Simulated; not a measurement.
**Stack of 1T-SnSSe under 1T-SnS2, shifted by a third of the diagonal in a perpendicular field**

What dipole does a perpendicular field induce in the stack of 1T-SnSSe under 1T-SnS2, shifted by a third of the diagonal, and does the gap follow? A positive field points along +c.

Main program and level: unnamed code; plane-wave DFT, PBE-D3(BJ), built-in PAW.

## Step 1: The starting structure

The cell holds 6 atoms: 1 Se, 2 Sn and 3 S. Cell: a = 3.743 Å, b = 3.743 Å, c = 44.763 Å, α = 90.0°, β = 90.0°, γ = 120.0°. Regions: layer 1: 1T-SnSSe, 3 atoms (1 Se, 1 Sn and 1 S); layer 2: 1T-SnS2, 3 atoms (2 S and 1 Sn). Vacuum lies along c.

## Step 2: Relaxation

The starting cell is a guess, so the in-plane lattice and the atoms are relaxed first, with the slab cut off from its images along the normal.

File input.yaml:

```yaml
crystal:
  lattice:
    - [3.7425, 0.0, 0.0]
    - [-1.87125, 3.2411000737, 0.0]
    - [0.0, 0.0, 44.7630378611]
  atoms:
    - { symbol: Se, position: [0.6666666667, 0.3333333333, 0.4233403474] }
    - { symbol: Sn, position: [0.0, 0.0, 0.4491081211] }
    - { symbol: S, position: [0.3333333333, 0.6666666667, 0.4690894994] }
    - { symbol: S, position: [0.0, 0.0, 0.5361090794] }
    - { symbol: Sn, position: [0.3333333333, 0.6666666667, 0.556384366] }
    - { symbol: S, position: [0.6666666667, 0.3333333333, 0.5766596526] }
  periodic: [true, true, false]
kpoints:
  mp_grid: { grid: [12, 12, 1] }
hamiltonian:
  xc: pbe
  dispersion: d3bj
scf:
  occupations: { method: fermi_dirac, width: 0.05 }
  convergence: { dr2_threshold: 1.0e-09 }
relax:
  f_tol: 0.004
  max_steps: 90
  cell: {}
output:
  write_potential: true
  write_density: true
  volumetric_format: npy
```

The run is started by

```bash
dft run input.yaml --threads 2 --pin off --max-ram 3072MiB --backend cpu --events-out ev --progress --plain --runs-dir out
```

Numbers of over 12 decimals in the logs are rounded to 6 here.

Log:

```text
Warning: relax.cell: scf.convergence.dr2_threshold = 1e-9 eV is looser than the 2.10998622521e-10 eV advised for a relaxation that steers and ends on the stress (1e-10 eV for each atom of the cell: 6, times the square of relax.cell.stress_2d_tol = 0.05 N/m over 16.9 Å (the atoms' height at the walk's start and 5 Å past either face), 2.965e-2 GPa, over a crystal's default 0.05). What an SCF threshold leaves in a stress goes as its square root, and in the free energy as the threshold itself, and one threshold admits the most on a small cell: [figures from the program's tests cut] Set scf.convergence.dr2_threshold to 2.10998622521e-10 eV or tighter. [rest of the remark cut]
Engine: dft, x86_64-unknown-linux-gnu
Pseudopotentials: kind: paw
Pseudopotential: Se, paw, valence charge 16, recommended cutoff 420 eV (normal), Se.paw
Pseudopotential: Sn, paw, valence charge 14, recommended cutoff 420 eV (normal), Sn.paw
Pseudopotential: S, paw, valence charge 6, recommended cutoff 420 eV (normal), S.paw
Functional definition: PBE
  parameter kappa = 0.804
  parameter beta = 0.066725
  exchange = pbe_x(kappa = kappa, mu = beta*pi^2/3)
  correlation = pbe_c(beta = beta)
Crystal: 6 atoms, lattice volume = 542.967 Å³
Basis set: ecut = 420 eV, 10649 PW (Γ), exchange–correlation on 54×54×600 points (8 copies of the dense FFT grid, shifted against one another)
Bands: 38, of which v1, the nominal top of the filled ones, is band 31 counted from 1 (30 counted from 0)
Symmetry: 6 space group operations
Space group: P3m1 (ITA 156), of the structure as read, at distance tolerance 8.2e-5 Å
k-points: 19 of 144 (time reversal used)
Non-local potential: Se, projectors of the file, l = 0: 2, l = 1: 2, l = 2: 3, l = 3: 1
Non-local potential: Sn, projectors of the file, l = 0: 2, l = 1: 2, l = 2: 2, l = 3: 2
Non-local potential: S, projectors of the file, l = 0: 2, l = 1: 2, l = 2: 2
PAW form: soft (Blöchl's): semilocal exchange-correlation on the pseudo side does not see the compensation charge
PAW one-centre angular grid: Se, 590 points (default); XC on 64 Gauss nodes
PAW one-centre angular grid: Sn, 590 points (default); XC on 64 Gauss nodes
PAW one-centre angular grid: S, 110 points (default); XC on 64 Gauss nodes
Initial density: superposition of atomic densities (neutral atoms: chi_scale 0, normalization atom), corrected by the library's trained network
Initial wavefunctions: pseudopotential atomic-orbital guess
Functional: x = pbe(κ = 0.804, μ = 0.219515), c = pbe(β = 0.066725)
SCF iter   1: F=—  HF=-20221.473777 eV  |F-HF|=—  |Δ(HF+E_count)|=         —  Δρ=2.27e-3  dr2=5.00e-2  ethr=1.77e-3  ⟨swp⟩=21.3  Hψ=6260  notcnv=0  defer=6
preconditioner: auto → Resta (q_TF=auto, 1.900 Å⁻¹)  ε∞=1.5  [insulator: Δε(μ)=1.331 eV  Ē_g=16.648 eV  σ=0.050 eV  W_gap=1.00  n_scr=26 (ndim 8)  ℏωp=11.5 eV  f_vac=0.761  D(μ)=0.00/eV (n_scr^D=0)  ε∞_Penn≈1.5  vacuum switching on, ρ_ref=2.0e-2 e/Å³]
SCF iter   2: F=—  HF=-20221.457223 eV  |F-HF|=—  |Δ(HF+E_count)|=   1.66e-2  Δρ=7.40e-4  dr2=8.35e-3  ethr=8.06e-5  ⟨swp⟩=4.1  Hψ=1860  notcnv=0  defer=46
SCF iter   3: F=—  HF=-20221.457072 eV  |F-HF|=—  |Δ(HF+E_count)|=   1.50e-4  Δρ=4.84e-4  dr2=6.94e-3  ethr=1.35e-5  ⟨swp⟩=3.6  Hψ=1575  notcnv=0  defer=46
SCF iter   4: F=—  HF=-20221.456221 eV  |F-HF|=—  |Δ(HF+E_count)|=   8.51e-4  Δρ=2.37e-4  dr2=3.06e-4  ethr=1.12e-5  ⟨swp⟩=2.4  Hψ=970  notcnv=0  defer=46
SCF iter   5: F=—  HF=-20221.456482 eV  |F-HF|=—  |Δ(HF+E_count)|=   2.61e-4  Δρ=9.19e-5  dr2=1.71e-4  ethr=4.94e-7  ⟨swp⟩=3.7  Hψ=1624  notcnv=0  defer=46
SCF iter   6: F=—  HF=-20221.456478 eV  |F-HF|=—  |Δ(HF+E_count)|=   3.95e-6  Δρ=4.56e-5  dr2=1.64e-5  ethr=2.77e-7  ⟨swp⟩=2.5  Hψ=1010  notcnv=0  defer=46
SCF iter   7: F=—  HF=-20221.456436 eV  |F-HF|=—  |Δ(HF+E_count)|=   4.26e-5  Δρ=1.59e-5  dr2=1.77e-6  ethr=2.65e-8  ⟨swp⟩=3.1  Hψ=1380  notcnv=0  defer=46
SCF iter   8: F=—  HF=-20221.456414 eV  |F-HF|=—  |Δ(HF+E_count)|=   2.20e-5  Δρ=6.51e-6  dr2=2.62e-7  ethr=2.85e-9  ⟨swp⟩=3.2  Hψ=1454  notcnv=0  defer=46
SCF iter   9: F=—  HF=-20221.456414 eV  |F-HF|=—  |Δ(HF+E_count)|=   2.01e-7  Δρ=1.27e-6  dr2=1.29e-8  ethr=4.23e-10  ⟨swp⟩=3.1  Hψ=1408  notcnv=0  defer=46
SCF iter  10: F=—  HF=-20221.456414 eV  |F-HF|=—  |Δ(HF+E_count)|=   2.01e-8  Δρ=4.34e-7  dr2=1.20e-9  ethr=2.08e-11  ⟨swp⟩=3.2  Hψ=1443  notcnv=0  defer=46
SCF iter  11: F=-20221.456414 eV  HF=-20221.456414 eV  |F-HF|=9.09e-11  |Δ(HF+E_count)|=   6.78e-9  Δρ=1.39e-7  dr2=1.71e-10  ethr=1.61e-12  ⟨swp⟩=12.6  Hψ=5820  notcnv=0
SCF 1 converged in 11 iterations: F = -20221.456414 eV  dr2 = 1.71e-10
  greatest PAW one-centre occupation: 1.000 electrons in one spin orbital (limit 2), on the Se atom at site 0 (counted from 0), in its partial waves of l = 2
relax step   1: F+E_penalty+E_count = -20221.45641402 eV  Δ(F+E_penalty+E_count) = +0.000e0 eV  max|allowed force component| = 5.680e0 eV/Å  Δτ_max = 0.0000 Å  P = +42.266 N/m  Ω = 542.967 Å³  fix = [c, alpha, beta]  reactions: c +0.000 N/m  (11 SCF iters, accepted)
Crystal: 6 atoms, lattice volume = 558.804 Å³
Basis set: ecut = 420 eV, 10961 PW (Γ), exchange–correlation on 54×54×600 points (8 copies of the dense FFT grid, shifted against one another)
Initial density: handed on by an earlier stage of this run
Initial wavefunctions: those handed on with the density
iter 1 solved again at ethr=3.91e-4 eV; its pass at ethr=3.10e-3 eV (dr2=2.43e-1 eV) is discarded
SCF iter   1: F=—  HF=-20225.217485 eV  |F-HF|=—  |Δ(HF+E_count)|=         —  Δρ=5.45e-3  dr2=2.39e-1  ethr=3.91e-4  ⟨swp⟩=3.8  Hψ=5489  notcnv=0  defer=3
preconditioner: auto → Resta (q_TF=auto, 1.891 Å⁻¹)  ε∞=1.5  [insulator: Δε(μ)=1.185 eV  Ē_g=16.142 eV  σ=0.050 eV  W_gap=1.00  n_scr=26 (ndim 8)  ℏωp=11.3 eV  f_vac=0.756  D(μ)=0.00/eV (n_scr^D=0)  ε∞_Penn≈1.5  vacuum switching on, ρ_ref=1.9e-2 e/Å³]
SCF iter   2: F=—  HF=-20225.168233 eV  |F-HF|=—  |Δ(HF+E_count)|=   4.93e-2  Δρ=2.61e-3  dr2=6.45e-2  ethr=3.85e-4  ⟨swp⟩=5.4  Hψ=1443  notcnv=0  defer=8
SCF iter   3: F=—  HF=-20225.169712 eV  |F-HF|=—  |Δ(HF+E_count)|=   1.48e-3  Δρ=1.66e-3  dr2=6.92e-2  ethr=1.04e-4  ⟨swp⟩=5.2  Hψ=1664  notcnv=0  defer=22
SCF iter   4: F=—  HF=-20225.161175 eV  |F-HF|=—  |Δ(HF+E_count)|=   8.54e-3  Δρ=9.47e-4  dr2=3.78e-3  ethr=1.04e-4  ⟨swp⟩=4.7  Hψ=1136  notcnv=0  defer=36
SCF iter   5: F=—  HF=-20225.161964 eV  |F-HF|=—  |Δ(HF+E_count)|=   7.89e-4  Δρ=3.62e-4  dr2=4.69e-3  ethr=6.10e-6  ⟨swp⟩=3.9  Hψ=1511  notcnv=0  defer=36
[...]
relax step   3: F+E_penalty+E_count = -20226.68584268 eV  Δ(F+E_penalty+E_count) = -1.525e0 eV  max|allowed force component| = 1.729e0 eV/Å  Δτ_max = 0.1946 Å  P = +4.742 N/m  Ω = 559.681 Å³  energy of the carried Pulay correction = -2.212e-3 eV  fix = [c, alpha, beta]  reactions: c +0.000 N/m  (11 SCF iters, accepted)
[... from here on, the SCF cycles and remarks between the steps are left out ...]
relax step   4: F+E_penalty+E_count = -20227.15663502 eV  Δ(F+E_penalty+E_count) = -4.708e-1 eV  max|allowed force component| = 6.475e-1 eV/Å  Δτ_max = 0.1946 Å  P = +0.165 N/m  Ω = 556.279 Å³  energy of the carried Pulay correction = -1.767e-3 eV  fix = [c, alpha, beta]  reactions: c +0.000 N/m  (12 SCF iters, accepted)
relax step   5: F+E_penalty+E_count = -20227.36263498 eV  Δ(F+E_penalty+E_count) = -2.060e-1 eV  max|allowed force component| = 2.625e-1 eV/Å  Δτ_max = 0.2000 Å  P = -1.160 N/m  Ω = 550.547 Å³  energy of the carried Pulay correction = -1.012e-3 eV  fix = [c, alpha, beta]  reactions: c -0.000 N/m  (12 SCF iters, accepted)
relax step   6: F+E_penalty+E_count = -20227.45323561 eV  Δ(F+E_penalty+E_count) = -9.060e-2 eV  max|allowed force component| = 8.142e-2 eV/Å  Δτ_max = 0.2000 Å  P = -0.847 N/m  Ω = 540.045 Å³  energy of the carried Pulay correction = +3.938e-4 eV  fix = [c, alpha, beta]  reactions: c -0.000 N/m  (13 SCF iters, accepted)
relax step   7: F+E_penalty+E_count = -20227.46822401 eV  Δ(F+E_penalty+E_count) = -1.499e-2 eV  max|allowed force component| = 4.524e-2 eV/Å  Δτ_max = 0.1349 Å  P = +0.845 N/m  Ω = 528.616 Å³  energy of the carried Pulay correction = +1.955e-3 eV  fix = [c, alpha, beta]  reactions: c +0.000 N/m  (13 SCF iters, accepted)
relax step   8: F+E_penalty+E_count = -20227.47002791 eV  Δ(F+E_penalty+E_count) = -1.804e-3 eV  max|allowed force component| = 7.718e-3 eV/Å  Δτ_max = 0.0140 Å  P = -0.068 N/m  Ω = 533.379 Å³  energy of the carried Pulay correction = +1.300e-3 eV  fix = [c, alpha, beta]  reactions: c -0.000 N/m  (9 SCF iters, accepted)
relax step   9: F+E_penalty+E_count = -20227.47014955 eV  Δ(F+E_penalty+E_count) = -1.216e-4 eV  max|allowed force component| = 2.278e-3 eV/Å  Δτ_max = 0.0067 Å  P = -0.004 N/m  Ω = 532.992 Å³  energy of the carried Pulay correction = +1.353e-3 eV  fix = [c, alpha, beta]  reactions: c -0.000 N/m  (8 SCF iters, accepted)
relax step  10: F+E_penalty+E_count = -20227.46952906 eV  Δ(F+E_penalty+E_count) = +6.205e-4 eV  max|allowed force component| = 2.092e-3 eV/Å  Δτ_max = 0.0000 Å  P = -0.056 N/m  Ω = 532.992 Å³  fix = [c, alpha, beta]  reactions: c -0.000 N/m  stress off target by 5.63e-2 N/m on what of the cell is left free  SCF on the basis re-selected at this cell (its energy is not comparable with the rows above)  (7 SCF iters)
relax step  11: F+E_penalty+E_count = -20227.46956336 eV  Δ(F+E_penalty+E_count) = -3.430e-5 eV  max|allowed force component| = 4.538e-4 eV/Å  Δτ_max = 0.0015 Å  P = -0.002 N/m  Ω = 532.691 Å³  energy of the carried Pulay correction = +1.999e-5 eV  fix = [c, alpha, beta]  reactions: c -0.000 N/m  (7 SCF iters, accepted)
iter 1 solved again at ethr=3.71e-7 eV; its pass at ethr=3.10e-3 eV (dr2=2.30e-4 eV) is discarded
SCF iter   1: F=—  HF=-20227.469593 eV  |F-HF|=—  |Δ(HF+E_count)|=         —  Δρ=1.13e-6  dr2=4.99e-9  ethr=3.71e-7  ⟨swp⟩=5.2  Hψ=7905  notcnv=0
eigensolver tolerance schedule: the retry pair's looser diagonalisation over-reported the residual by 46159.56 of it (diagonalisation noise at an unbounded share of the residual, at the tolerance the schedule requests for it); recorded, not acted on — ethr = c·dr2/N_el stays at c = 1.0e-1
SCF iter   2: F=—  HF=-20227.469544 eV  |F-HF|=—  |Δ(HF+E_count)|=   4.87e-5  Δρ=8.47e-7  dr2=6.48e-9  ethr=8.05e-12  ⟨swp⟩=6.9  Hψ=3345  notcnv=0
SCF iter   3: F=—  HF=-20227.469544 eV  |F-HF|=—  |Δ(HF+E_count)|=   1.31e-9  Δρ=5.36e-7  dr2=1.78e-9  ethr=8.05e-12  ⟨swp⟩=2.2  Hψ=891  notcnv=0
SCF iter   4: F=-20227.469544 eV  HF=-20227.469544 eV  |F-HF|=9.64e-10  |Δ(HF+E_count)|=  1.06e-10  Δρ=4.07e-7  dr2=7.63e-10  ethr=1.61e-12  ⟨swp⟩=14.3  Hψ=5878  notcnv=0
SCF 12 converged in 4 iterations: F = -20227.469544 eV  dr2 = 7.63e-10
relax step  12: F+E_penalty+E_count = -20227.46954406 eV  Δ(F+E_penalty+E_count) = +1.929e-5 eV  max|allowed force component| = 4.491e-4 eV/Å  Δτ_max = 0.0000 Å  P = -0.002 N/m  Ω = 532.691 Å³  fix = [c, alpha, beta]  reactions: c -0.000 N/m  stress off target by 1.60e-3 N/m on what of the cell is left free  SCF on the basis re-selected at this cell (its energy is not comparable with the rows above)  (4 SCF iters)
basis re-selected at this cell: Δ(F+E_penalty+E_count) = +1.929e-5 eV, ΔP = +0.000 N/m vs the last step (what re-selecting the basis moved, of the pressure what is left beyond the Pulay correction that the steps carried, after the strain that the cell walked since its last selection, with what the two solves' SCF thresholds leave and, on support functions, any second-order correction that the steps lacked; it is no m [...]
SCF converged after 4 iterations
Free energy (F): -20227.469544 eV
Harris-Foulkes:  -20227.469544 eV  (|F-HF|=9.64e-10)
Internal energy: -20227.469492 eV  (E = F + TS)
E sigma→0 (E₀):  -20227.469518 eV
Entropy (-TS):   -0.000052 eV (-0.009 meV/atom)
Fermi energy:    -5.666439 eV
--- Per-component energies (eV) ---
  E_band       = -1434.640663
  E_kinetic    = 812.391943
  E_local      = -220047.430148  (includes V_loc(G=0)·N_el)
  E_nonlocal   = -570.903791
  E_hartree    = 109722.057807
  E_xc         = -1156.501769
  E_vxc        = -548.118748  (∫ρ·V_xc dr)
  E_paw        = -11996.626591  (= ΣΔE_a)
  E_vpaw       = -524.691280  (= ΣTr[D̂ρ^β])
  E_aug_tail   = -0.000595  (compensation charges beyond the density's cutoff)
  E_ewald      = 103011.222894
  E_disp       = -1.679242  (pairwise vdW)
  E_smearing   = -0.000052  (= −TS)
  E_closure    = 0.000000  (closes the sum)
  Σ components = -20227.469544   (vs F -20227.469544, Δ=0.00e0)
--- Forces (eV/Å), atoms counted from 1 ---
  atom   1  Se     0.00000000    -0.00000000     0.00044907
  atom   2  Sn    -0.00000000    -0.00000000     0.00002755
  atom   3  S      0.00000000     0.00000000    -0.00006791
  atom   4  S     -0.00000000    -0.00000000    -0.00031881
  atom   5  Sn     0.00000000     0.00000000    -0.00008417
  atom   6  S      0.00000000     0.00000000    -0.00000597
  max |Σ_I F_I| component: 2.45e-7 eV/Å
--- 2D stress c σ (N/m, compression-positive) ---
       -0.001599       0.000000       0.000000
        0.000000      -0.001599      -0.000000
        0.000000      -0.000000      -0.000000
  P = ½ c Tr σ = -0.0016 N/m
--- Band table (eV; the first three rows and the last of 19) ---
  k-point 0: bands = [... 27 lower, -6.8091, -6.8091, -6.0311, -6.0311, -4.5177, -3.8813, -2.9350, -2.6729, ... 3 higher]
  k-point 1: bands = [... 27 lower, -6.8766, -6.7349, -6.4968, -6.0555, -4.1460, -3.6971, -2.5464, -2.2355, ... 3 higher]
  k-point 2: bands = [... 27 lower, -7.3927, -6.7776, -6.7067, -6.1422, -3.8309, -3.6581, -2.1246, -1.8346, ... 3 higher]
  k-point 18: bands = [... 27 lower, -7.2969, -7.2750, -7.2712, -7.0160, -4.1050, -3.9521, -1.0164, -0.8075, ... 3 higher]
  the weakly bound empty levels are not read free of the cell's end (no_gap_told)
--- Relaxed structure (10 steps of the walk, 10 accepted, 2 SCFs on fresh bases) ---
  F+E_penalty+E_count = -20227.46954406 eV   max|allowed force component| = 4.491e-4 eV/Å   (the final SCF, on the basis selected at the relaxed cell)
  cell:  # Å, volume = 532.6909 Å³
    - [3.706914, 0.0, 0]
    - [-1.853457, 3.210282, 0]
    - [0, 0, 44.7630378611]
  atoms:
    - { symbol: Se, position: [0.666667, 0.333333, 0.399987] }
    - { symbol: Sn, position: [-1.1203252191033965e-17, 0, 0.436453] }
    - { symbol: S, position: [0.333333, 0.666667, 0.469320] }
    - { symbol: S, position: [-4.85831788951375e-19, 0, 0.535560] }
    - { symbol: Sn, position: [0.333333, 0.666667, 0.568290] }
    - { symbol: S, position: [0.666667, 0.333333, 0.601080] }
```

Run time: 10 min. Hardware: 2 threads of Intel Xeon at 2.50GHz (Skylake/Cascade Lake), shared host; peak memory 0.9 GiB.

Step by step:

```
step  energy less that of the first step (eV)  largest force component (eV/Å)  volume (Å³)
   1                                   0.0000                          5.6805       542.97
   2                                  -3.7049                          3.3627       558.80
   3                                  -5.2294                          1.7289       559.68
   4                                  -5.7002                          0.6475       556.28
   5                                  -5.9062                          0.2625       550.55
   6                                  -5.9968                          0.0814       540.05
   7                                  -6.0118                          0.0452       528.62
   8                                  -6.0136                          0.0077       533.38
   9                                  -6.0137                          0.0023       532.99
 10*                                  -6.0131                          0.0021       532.99
  11                                  -6.0131                          0.0005       532.69
 12*                                  -6.0131                          0.0004       532.69
```

Relaxation steps marked * repeat the geometry before them on a plane-wave basis chosen anew for their cell, so energy and pressure can jump there.

Forces are held to the 6 operations that the run works with; a distortion that breaks them can't arise in this run.

```
cell as run  before  after  change
      a (Å)   3.743  3.707  -1.0 %
      b (Å)   3.743  3.707  -1.0 %
```

The atoms that moved most (Å, along periodic axes as changes of fractional coordinates times the final cell, across vacuum about the mean position):

```
atom     dx     dy      dz  length
  S6  0.000  0.000   1.093   1.093
 Se1  0.000  0.000  -1.045   1.045
 Sn2  0.000  0.000  -0.566   0.566
 Sn5  0.000  0.000   0.533   0.533
  S4  0.000  0.000  -0.025   0.025
  S3  0.000  0.000   0.010   0.010
```

The relaxed structure:

```xyz
6
Lattice="3.7069 0.0000 0.0000 -1.8535 3.2103 0.0000 0.0000 0.0000 44.7630" Properties=species:S:1:pos:R:3
Se    1.8535    1.0701   17.9047
Sn    0.0000    0.0000   19.5370
S     0.0000    2.1402   21.0082
S     0.0000    0.0000   23.9733
Sn    0.0000    2.1402   25.4384
S     1.8535    1.0701   26.9062
```

The lattice constant a goes from 3.743 to 3.707 Å.

(Continued in part 2 of 2.)

[Logs are printed without paths, hosts, clocks, repeated set-up lines and the standing remarks that a program may print on its own settings, such as how far it seeks lower states.]

[Hosts, paths, dates, database ids (printed as entryN), source tags and the programs' standing remarks are cut or masked in the printed files.]

[Maps of the electrostatic potential energy from the program leave out the sawtooth potential of an applied field or a dipole correction, so their vacuum need not be flat; planar profiles and work functions include it.]
